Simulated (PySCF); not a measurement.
Gas-phase reaction: C6H6 + 2 H2 = 2 C3H5 (allyl)

Computed with PySCF and rigid-rotor harmonic-oscillator thermochemistry at 1 bar. Table values come from the NASA 1993 polynomials. S°(298 K) at PBE0/def2-TZVP differs from the NASA 1993 table for C3H5 (allyl) (-17 J/mol/K); whether the harmonic model or the table's entry is off was not settled. † marks an energy on the PBE0/def2-TZVP geometry and frequencies; other levels use their own. 6-31G* has spherical d functions here. Open shells (unrestricted): C3H5 (allyl) (multiplicity 2); the rest are closed-shell singlets. B3LYP is the form with VWN-RPA correlation. The harmonic model lacks anharmonicity and excited electronic states, which grow with temperature; levels with a mode under 35 cm⁻¹ are left out. The table's entry may be an old estimate for C3H5 (allyl) (not checked at source). Warning, spin contamination: C3H5 (allyl) (HF/def2-TZVP†).

```tsv
level	ΔH°(298 K), kJ	minus table	ΔG°(800 K), kJ
table	255.1	-	243.8
B3LYP/6-31G*	231.4	-23.7	245.7
HF/def2-TZVP†	85.2	-169.9	99.9
PBE/def2-TZVP†	240.5	-14.6	255.2
PBE0/def2-TZVP	227.2	-27.9	241.9
ωB97M-V/def2-TZVP†	250.0	-5.1	264.7
```
